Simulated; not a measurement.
DFT, LDA, plane waves, its soft PAW files of 3 December: Li3YSb2, long cell, atoms displaced (from the phase in space group 164, mp-1206280) (Li15Y5Sb10), 30 atoms. Basis and mesh were picked for this test and aren't claimed converged.

```yaml
cell: 4.53, 4.53, 35.94 Å; 90, 90, 120°
distance_to_the_nearest_atom: 2.64 to 3.15 Å
task: single point
k mesh: 4×4×1
hamiltonian.xc: lda
kind_of_files: paw
scf.occupations.method: fermi_dirac
scf.occupations.width: 0.05 eV
output.forces: true
binding of workers (--pin): off
k-point pools (--kpoint-pools): 1
memory maximum (--max-ram): 8GiB
accuracy: medium (default)
basis.precision: auto (default)
basis.xc_grid: 1 (default)
scf.eigensolver.kind: auto (default)
scf.convergence.dr2_threshold: 6.39075e-07 (default)
scf.lower_state_search: light (default)
k-points after symmetry: 10
bands_at_the_start: 155
electrons: 250
plane waves at Γ: 12439
cutoff (eV): 420
FFT grid: 32×32×243
symmetry_operations: 1
```

Settings of this run: scf.mixing.algorithm = auto, scf.mixing.preconditioner = resta, scf.algorithm = auto; 4 threads.

```tsv
iteration	dr2 (eV)	Hψ
1	8.51e0	6811
2	3.49e3	3251
3	1.69e1	3341
4	8.25e0	1791
5	1.02e1	1889
6	2.92e0	3542
7	5.07e-1	1406
8	2.32e-1	1940
9	2.44e-1	2355
10	1.57e-2	1716
11	1.90e-2	1765
12	1.14e-2	1757
13	6.90e-3	1580
14	1.36e-3	1402
15	8.96e-3	1650
16	9.07e-4	1632
17	1.66e-5	1389
18	8.16e-6	1919
19	2.19e-5	1831
20	6.41e-7	1651
21	2.29e-7	4260
```

It converged after 21 SCF iterations.

**Question.** Which change of one setting makes this cycle converge in far fewer steps?

**Answer.** Several could match; the one computed here: scf.mixing.preconditioner = kerker_dos (8 SCF iterations) or scf.mixing.preconditioner = ldos (10 SCF iterations), all else kept. The other changes of this size gave: scf.mixing.preconditioner = auto (default) (14); scf.mixing.preconditioner = kerker (14); scf.mixing.preconditioner = local_kerker (16); scf.mixing.preconditioner = none (21). In that run the program took: scf.mixing.algorithm MSR1, scf.eigensolver.kind band_cg, --slots 4. The first change moves the result by: energy under 0.001 meV/atom, forces (largest component) 0.32 meV/Å. Counts are of single runs.

Keys are those of the program.
